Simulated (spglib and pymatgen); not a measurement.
# Sr$_{3}$ErRhO$_{6}$: a form to analyse

This cell was written in a non-standard basis with a shifted origin.

```
Sr3ErRhO6
1.0
    0.00000     5.69606    -3.79484
    9.86587    -5.69606     3.79484
   -4.93293    -8.54409     0.00000
Er O Rh Sr
2 12 2 6
Direct
  0.19865   0.88457   0.53770
  0.19865   0.38457   0.53770
  0.56392   0.84244   0.65307
  0.63375   0.22707   0.08817
  0.89808   0.67660   0.98723
  0.56392   0.34244   0.78760
  0.63375   0.72707   0.42233
  0.49922   0.59254   0.08817
  0.76355   0.54207   0.65307
  0.76355   0.04207   0.98723
  0.49922   0.09254   0.28780
  0.89808   0.17660   0.78760
  0.83338   0.92670   0.28780
  0.83338   0.42670   0.42233
  0.19865   0.13457   0.03770
  0.19865   0.63457   0.03770
  0.56735   0.75327   0.90641
  0.56735   0.25327   0.53770
  0.82994   0.01586   0.53770
  0.82994   0.51586   0.16900
  0.19865   0.88457   0.90641
  0.19865   0.38457   0.16900
```

### Question
What is the symmetry of this crystal? Give space group, standard cell and sites.

### Answer
Trigonal, point group -3m, Pearson symbol hR22; the primitive cell holds 22 atoms. Sites, in one of the equivalent choices of origin:

Space group R-3c, hexagonal axes (No. 167); a = b = 9.8659 Å, c = 11.3845 Å, α = β = 90.00°, γ = 120.00°

```json
[
 {"atom": "Sr", "site": "18e", "symmetry": ".2", "x": "0.3687", "y": "0.3687", "z": "0.2500"},
 {"atom": "Er", "site": "6a", "symmetry": "32", "x": "0.0000", "y": "0.0000", "z": "0.2500"},
 {"atom": "Rh", "site": "6b", "symmetry": "-3.", "x": "0.0000", "y": "0.0000", "z": "0.0000"},
 {"atom": "O", "site": "36f", "symmetry": "1", "x": "0.1779", "y": "0.1562", "z": "0.1142"}
]
```

The structure is the DFT-relaxed one (GGA, GGA+U or r2SCAN) of Materials Project entry mp-17149. By spglib and pymatgen, symprec 0.01 Å.
